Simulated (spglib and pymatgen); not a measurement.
```
MnNiP
1.0
    5.85401     0.00000     0.00000
   -2.92700     5.06972     0.00000
    0.00000     0.00000     3.46400
Mn Ni P
3 3 3
Cartesian
  3.51469   0.00000   0.00000
  1.16966   2.02591   0.00000
 -1.75734   3.04381   0.00000
  1.50817   0.00000   1.73200
  2.17292   3.76361   1.73200
 -0.75408   1.30611   1.73200
  0.00000   0.00000   0.00000
  0.00000   3.37981   1.73200
  2.92700   1.68991   1.73200
```

Task: Give the reciprocal lattice vectors (with 2π) and the volume of the Brillouin zone.

Result: rows in 1/Å:
```
1.0733  0.6197  0.0000
0.0000  1.2394  0.0000
0.0000  0.0000  1.8139
```

Zone volume 2.413 Å⁻³.

Task: Reduce the Γ-centred 9×9×13 Monkhorst–Pack mesh by symmetry and time reversal: how many points are left?

Result: 84 of 1053.

Coordinates from mp-975423 of the Materials Project (computed, not measured). Worked out with spglib and pymatgen to 0.01 Å.
